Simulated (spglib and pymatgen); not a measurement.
Li3Ge: cubic, a = 6.1626 Å, b = 6.1626 Å, c = 6.1626 Å, α = 90.00°, β = 90.00°, γ = 90.00°.

Problem. Compute d for (210) and (-1 2 -1) and their interplanar angle.

Solution. d(210) = 2.756 Å, d(-1 2 -1) = 2.516 Å, angle between normals 90.0°; both lie in the zone [-1 2 5].

Problem. Give the spacings of the planes (2 -1 1) and (101) and the angle between them.

Solution. d(2 -1 1) = 2.516 Å, d(101) = 4.358 Å, angle between normals 30.0°; both lie in the zone [-1 -1 1].

Problem. Give the spacings of the planes (011) and (-1 1 1) and the angle between them.

Solution. d(011) = 4.358 Å, d(-1 1 1) = 3.558 Å, angle between normals 35.3°; both lie in the zone [0 -1 1].

Coordinates from mp-867342 of the Materials Project (computed, not measured). By spglib and pymatgen, symprec 0.01 Å.
